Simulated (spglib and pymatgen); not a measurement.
# TiCl3 in C2/m

```cif
data_Cl36Ti12
_chemical_formula_sum 'Ti12 Cl36'
_space_group_name_H-M_alt 'C2/m'
_space_group_IT_number 12
_space_group_name_Hall '-C 2y'
_cell_length_a 6.13177
_cell_length_b 10.54269
_cell_length_c 19.33794
_cell_angle_alpha 90.000
_cell_angle_beta 90.251
_cell_angle_gamma 90.000
loop_
_atom_site_label
_atom_site_type_symbol
_atom_site_symmetry_multiplicity
_atom_site_Wyckoff_symbol
_atom_site_fract_x
_atom_site_fract_y
_atom_site_fract_z
_atom_site_occupancy
Ti1 Ti 8 j 0.31760 0.34050 0.33450 1
Ti2 Ti 4 g 0.00000 0.34050 0.00000 1
Cl1 Cl 8 j 0.32250 0.32290 0.07170 1
Cl2 Cl 8 j 0.49460 0.17700 0.26300 1
Cl3 Cl 4 i 0.03560 0.00000 0.74070 1
Cl4 Cl 4 i 0.33030 0.00000 0.59050 1
Cl5 Cl 4 i 0.35050 0.00000 0.07480 1
Cl6 Cl 8 j 0.14070 0.17680 0.40600 1
```

Problem. Do the factor-group analysis of the Γ-point phonons.

Solution. Point group 2/m, 24 atoms in the primitive cell, 72 modes. Γ = 19Ag + 17Bg + 16Au + 20Bu. Acoustic: Au + 2Bu. IR active: 15Au + 18Bu. Raman active: 19Ag + 17Bg. Silent: none. (Labels as in phonopy's character tables, standard setting.)

Problem. Can this crystal be polar, piezoelectric or chiral, and how many independent tensor components has it?

Solution. 
- Point group: 2/m
- Centre of inversion: yes
- Chiral (Sohncke) group: no
- Spontaneous polarisation: forbidden
- Dielectric tensor: 4 independent; non-zero ε11, ε22, ε33, ε13
- Piezoelectric tensor: all zero
- Elastic tensor: 13 independent; non-zero C11, C12, C13, C15, C22, C23, C25, C33, C35, C44, C46, C55, C66

(Cartesian frame: b along y, a along x; Voigt indices.)

Structure: Materials Project mp-571377, relaxed with DFT. (spglib and pymatgen; tolerance 0.01 Å.)
